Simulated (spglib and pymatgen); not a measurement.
## Sr(SiAg)$_{2}$ structure problem

```
Sr(SiAg)2
1.0
   -2.19176     2.19176     5.25626
    2.19176    -2.19176     5.25626
    2.19176     2.19176    -5.25626
Sr Si Ag
1 2 2
Cartesian
  0.00000   0.00000   0.00000
  0.00000   0.00000   6.41831
  0.00000   0.00000   4.09420
  0.00000   2.19175   2.62813
  2.19176   0.00000   2.62813
```

Q: Compute the reciprocal basis b1, b2, b3 (a_i·b_j = 2π δ_ij).

A: rows in 1/Å:
```
0.0000  1.4334  0.5977
1.4334  0.0000  0.5977
1.4334  1.4334  0.0000
```

Zone volume 2.456 Å⁻³.

Q: Reduce the Γ-centred 14×14×14 Monkhorst–Pack mesh by symmetry and time reversal: how many points are left?

A: 244 of 2744.

The structure is the DFT-relaxed one (GGA, GGA+U or r2SCAN) of Materials Project entry mp-7880. Worked out with spglib and pymatgen to 0.01 Å.
